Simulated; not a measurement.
Related cells compared by their band gap.

Cell A: HfO2 (Pca2₁), 96 atoms in the cell, the relaxed perfect crystal repeated, atoms not moved again, k-point mesh 2×2×2 on the run's own vectors.

Cell B: a supercell of 96 sites of HfO2 (Pca2₁) with one empty O site amid 4 Hf; spin state with PBE: run without spin, k-point mesh 2×2×2.
```
CELL_PARAMETERS angstrom
     10.58722     0.00000     0.00000
      0.00000    10.13810     0.00000
      0.00000     0.00000    10.20223
ATOMIC_POSITIONS crystal
  Hf 0.01634 0.13289 0.11967
  Hf 0.48382 0.36734 0.36999
  Hf 0.23404 0.13265 0.37032
  Hf 0.26648 0.36604 0.11906
  O  0.18250 0.03310 0.19194
  O  0.31879 0.46949 0.44497
  O  0.06824 0.03248 0.44213
  O  0.43215 0.46626 0.19153
  O  0.36437 0.23160 0.24536
  O  0.13570 0.26858 0.49461
  O  0.38483 0.23130 0.49478
  O  0.11463 0.26780 0.24509
  Hf 0.01684 0.13319 0.62022
  Hf 0.48362 0.36719 0.86993
  Hf 0.23392 0.13217 0.86944
  Hf 0.26664 0.36692 0.62098
  O  0.18386 0.03526 0.69011
  O  0.31707 0.46599 0.94099
  O  0.06722 0.03386 0.94111
  O  0.43293 0.46627 0.69157
  O  0.36499 0.23182 0.74522
  O  0.13540 0.26823 0.99466
  O  0.38555 0.23094 0.99497
  O  0.11465 0.26881 0.74496
  Hf 0.01587 0.63331 0.11948
  Hf 0.48541 0.86575 0.37430
  Hf 0.23182 0.63099 0.36871
  Hf 0.26753 0.86657 0.12203
  O  0.18265 0.53337 0.18999
  O  0.31835 0.96313 0.44036
  O  0.06584 0.53280 0.44174
  O  0.43232 0.96561 0.19050
  O  0.36592 0.73127 0.25202
  O  0.14046 0.76538 0.49549
  O  0.11427 0.76833 0.24495
  Hf 0.01689 0.63307 0.62029
  Hf 0.48406 0.86757 0.87021
  Hf 0.23301 0.63320 0.86966
  Hf 0.26859 0.86681 0.61803
  O  0.18165 0.53283 0.69274
  O  0.31688 0.96500 0.94139
  O  0.06737 0.53427 0.94107
  O  0.43284 0.96775 0.69352
  O  0.36507 0.72870 0.73822
  O  0.13553 0.76874 0.99539
  O  0.38511 0.73064 0.99516
  O  0.11485 0.76864 0.74523
  Hf 0.51613 0.13227 0.12054
  Hf 0.98305 0.36617 0.36964
  Hf 0.73321 0.13372 0.37035
  Hf 0.76612 0.36661 0.11961
  O  0.68286 0.03406 0.19187
  O  0.81594 0.46619 0.44106
  O  0.56742 0.03547 0.44260
  O  0.93274 0.46589 0.19107
  O  0.86432 0.23121 0.24467
  O  0.63469 0.27088 0.49491
  O  0.88516 0.23126 0.49495
  O  0.61428 0.26873 0.24512
  Hf 0.51665 0.13396 0.62056
  Hf 0.98377 0.36685 0.86979
  Hf 0.73431 0.13334 0.87011
  Hf 0.76612 0.36770 0.62037
  O  0.68312 0.03441 0.69144
  O  0.81703 0.46619 0.94094
  O  0.56755 0.03316 0.94173
  O  0.93227 0.46666 0.69158
  O  0.86494 0.23164 0.74502
  O  0.63555 0.26805 0.99494
  O  0.88558 0.23157 0.99487
  O  0.61516 0.26919 0.74513
  Hf 0.51688 0.63306 0.12091
  Hf 0.98350 0.86722 0.36913
  Hf 0.73319 0.63342 0.36979
  Hf 0.76564 0.86674 0.12007
  O  0.68262 0.53354 0.19176
  O  0.81712 0.96627 0.44125
  O  0.56374 0.53774 0.43909
  O  0.93260 0.96602 0.19192
  O  0.86441 0.73115 0.24483
  O  0.63384 0.76966 0.49471
  O  0.88630 0.73217 0.49489
  O  0.61534 0.76867 0.24454
  Hf 0.51372 0.63573 0.61886
  Hf 0.98398 0.86643 0.87013
  Hf 0.73314 0.63306 0.86907
  Hf 0.76668 0.86729 0.62016
  O  0.68231 0.53560 0.68949
  O  0.81738 0.96635 0.94184
  O  0.56752 0.53361 0.94216
  O  0.93287 0.96630 0.69159
  O  0.86467 0.73164 0.74475
  O  0.63523 0.76847 0.99460
  O  0.88510 0.73129 0.99476
  O  0.61432 0.76940 0.74464
```

Plane-wave PAW calculations with the program, its default PAW set, cutoff 420 eV, 500 eV for r2SCAN. The structures are at rest with PBE, within the held lattices; other levels are single points on them. Neutral cells; Fermi-Dirac smearing of at most 0.05 eV in the solids, energies taken to zero width. The lattices are those relaxed with PBE, so at other levels the solids can be strained, which adds to the spread. Larger cells are relaxed from a start prepared with the learned potential CHGNet till forces fall under 0.03 eV/Å, which some starts already meet. Cells are local rest points, mostly with their start's symmetry. Spin-orbit coupling is left out. Values are for these cell sizes. A dispersion term ran beside these levels; it doesn't touch the electrons. Gaps are highest filled to lowest empty Kohn-Sham level on the run's k-point mesh, states of defects and surfaces included; edges off the mesh make the true gap smaller, and under 0.08 eV counts as none; a gap is called direct where the least direct separation is within 0.02 eV of it.

**Question.** Predict the band gap (eV) of each cell with r2SCAN.

**Answer.** 
```tsv
system	r2SCAN
A	4.92
B	2.00
```

With r2SCAN the value of A exceeds that of B by 2.92 eV.

**Question.** And at the other levels?

**Answer.** 
| system | PBE |
|---|---|
| A | 4.41 |
| B | 1.71 |

With PBE the value of A exceeds that of B by 2.7 eV.
